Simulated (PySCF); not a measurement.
Gas-phase reaction: 2 BH3 + N2H2 → 2 HBNH + 2 H2

Method: PySCF energies plus ideal-gas RRHO corrections (1 bar). † marks an energy on the PBE0/def2-TZVP geometry and frequencies; other levels use their own. 6-31G* has spherical d functions here. All species are closed-shell singlets. HBNH: computed as isolated molecules; such fragments, hydroxides, amides, oligomers or adducts are transient or little studied in the gas.

HF/6-31G* gives ΔH°(298 K) = -188 kJ.

Question: What do PBE/def2-SVP, BLYP/def2-TZVP†, M06-2X/def2-TZVP† give?

Answer: PBE/def2-SVP: -308 kJ; BLYP/def2-TZVP†: -318 kJ; M06-2X/def2-TZVP†: -305 kJ. For scale, ΔH°(298 K) is -188 kJ at this level, -299 kJ at ωB97M-V/def2-TZVP†, and runs from -332 to -188 kJ over the 20 levels computed († marks an energy on the PBE0/def2-TZVP geometry).
